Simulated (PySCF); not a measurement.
Gas-phase reaction: 2 BHF2 + 2 B = 4 BF + H2

Computed with PySCF and rigid-rotor harmonic-oscillator thermochemistry at 1 bar. Table values come from the NASA 1993 polynomials. † marks an energy on the PBE0/def2-TZVP geometry and frequencies; other levels use their own. MP2 freezes the core. 6-31G* has spherical d functions here. Open shells (unrestricted): B (multiplicity 2); the rest are closed-shell singlets. Spin-orbit splitting is ignored; it lowers the true energy and changes the entropy of B. B3LYP is the form with VWN-RPA correlation. MP2 isn't extrapolated to the basis-set limit. The table's entry may be an old estimate for BHF2, BF (not checked at source).

```
level               ΔH°(298 K), kJ
------------------  --------------
table                       -115.9
B3LYP/6-31G*                 -47.3
HF/def2-TZVP†                 15.2
MP2/def2-SVP†                -47.6
r2SCAN/def2-TZVP†              [?]
LDA/def2-TZVP†                 [?]
ωB97M-V/def2-TZVP†             [?]
```

### Question
What belongs in the gaps?

### Answer

- r2SCAN/def2-TZVP†, ΔH°(298 K), kJ: -45.6
- LDA/def2-TZVP†, ΔH°(298 K), kJ: -75.9
- ωB97M-V/def2-TZVP†, ΔH°(298 K), kJ: -126.0
